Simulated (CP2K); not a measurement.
**How far to go with the cutoff of the density grid: CaF₂ (I4mm, 3 atoms in the cell)**

```
CaF2
1.0
    3.88011     0.00000     0.00000
    1.94005     3.36027     0.00000
    1.94005     1.12009     3.16809
Ca F
1 2
Cartesian
  0.03536   0.02041  -0.02887
  1.94005   1.12009   0.79202
  5.82016   3.36027   2.37607
```

Level of theory: PBE, GPW, DZVP-MOLOPT-PBE-GTH basis, GTH-PBE potentials (POTENTIAL_UZH) run with CP2K 2026.2.

Base settings: CUTOFF = 550 Ry; REL_CUTOFF = 50 Ry; SMEAR/METHOD = FERMI_DIRAC; ELECTRONIC_TEMPERATURE = 232.09 K; KPOINTS/SCHEME = MONKHORST-PACK 3 3 3; XC_FUNCTIONAL = PBE; Ca/BASIS_SET = DZVP-MOLOPT-PBE-GTH-q10; Ca/POTENTIAL = GTH-PBE-q10; F/BASIS_SET = DZVP-MOLOPT-PBE-GTH-q7; F/POTENTIAL = GTH-PBE-q7.

The mesh stays at the base's, so the ladder's end is converged at best in this setting alone.

Only quantities that move along the ladder and can be compared are tabulated; the gap is left out on so coarse a mesh.

The starting cell has typed, rounded lattice constants, without a prior relaxation at this level. Its lattice was rescaled by up to half a per cent. One atom was moved a little off its site on purpose. Values carry the incompleteness of an atom-centred basis.

| CUTOFF | free energy less the last step's (meV/atom) | pressure (GPa) | largest difference of a force vector from the last step's (eV/Å) |
|---|---|---|---|
| 250 Ry | -21.90 | 2.62 | 0.066 |
| 280 Ry | -21.90 | 2.62 | 0.066 |
| 300 Ry | -12.07 | 2.58 | 0.060 |
| 330 Ry | -12.07 | 2.58 | 0.060 |
| 380 Ry | -12.08 | 2.58 | 0.060 |
| 440 Ry | 0.98 | 2.29 | 0.000 |
| 500 Ry | 0.98 | 2.29 | 0.000 |
| 550 Ry | -1.82 | 2.33 | 0.008 |
| 600 Ry | -1.82 | 2.33 | 0.008 |
| 660 Ry | -1.82 | 2.33 | 0.008 |
| 820 Ry | -0.16 | 2.27 | 0.005 |
| 1100 Ry | -0.09 | 2.26 | 0.004 |
| 1320 Ry | 0.00 | 2.26 | 0.000 |

Coarsest CUTOFF that holds the pressure within 0.1 GPa of the last step, with all finer ones: 440 Ry; the step before is off by 0.32 GPa.

Coarsest CUTOFF that holds the free energy within 5 meV/atom of the last step, with all finer ones: 440 Ry; the step before is off by 12 meV/atom.

Coarsest CUTOFF that holds the forces within 0.02 eV/Å of the last step, with all finer ones: 440 Ry; the step before is off by 0.060 eV/Å.

Two neighbours can agree and both be off: 250 Ry and 280 Ry differ by 0.00 meV/atom in the free energy, yet lie about 22 meV/atom from the last step.

Left out of this page: 2 runs of the series unsound by tests on forces, stress, charge or solver warnings.
